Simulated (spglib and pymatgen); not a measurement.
**Na2CdCl4: a form to analyse**

```cif
data_Cd2Cl8Na4
_chemical_formula_sum 'Na4 Cd2 Cl8'
_space_group_name_H-M_alt 'P 1'
_space_group_IT_number 1
_cell_length_a 7.00481
_cell_length_b 11.94259
_cell_length_c 3.93016
_cell_angle_alpha 90.000
_cell_angle_beta 90.000
_cell_angle_gamma 90.000
loop_
_space_group_symop_operation_xyz
  'x, y, z'
loop_
_atom_site_label
_atom_site_type_symbol
_atom_site_fract_x
_atom_site_fract_y
_atom_site_fract_z
_atom_site_occupancy
Na1 Na 0.08802 0.68352 0.50000 1
Na2 Na 0.91198 0.31648 0.50000 1
Na3 Na 0.58802 0.81648 0.50000 1
Na4 Na 0.41198 0.18352 0.50000 1
Cd1 Cd 0.50000 0.50000 0.00000 1
Cd2 Cd 0.00000 0.00000 0.00000 1
Cl1 Cl 0.74798 0.54385 0.50000 1
Cl2 Cl 0.25202 0.45615 0.50000 1
Cl3 Cl 0.24798 0.95615 0.50000 1
Cl4 Cl 0.75202 0.04385 0.50000 1
Cl5 Cl 0.12595 0.20437 0.00000 1
Cl6 Cl 0.87405 0.79563 0.00000 1
Cl7 Cl 0.62595 0.29563 0.00000 1
Cl8 Cl 0.37405 0.70437 0.00000 1
```

What is the symmetry of this crystal? Give space group, standard cell and sites.

Orthorhombic, point group mmm, Pearson symbol oP14; the primitive cell holds 14 atoms. Sites, in one of the equivalent choices of origin:

Space group Pbam (No. 55); a = 7.005 Å, b = 11.943 Å, c = 3.930 Å, α = β = γ = 90.00°

| atom | site | symmetry | x | y | z |
|---|---|---|---|---|---|
| Na | 4h | ..m | 0.4120 | 0.1835 | 0.5000 |
| Cd | 2a | ..2/m | 0.0000 | 0.0000 | 0.0000 |
| Cl | 4h | ..m | 0.2520 | 0.4562 | 0.5000 |
| Cl | 4g | ..m | 0.1260 | 0.2044 | 0.0000 |

Structure: Materials Project mp-28658, relaxed with DFT. By spglib and pymatgen, symprec 0.01 Å.
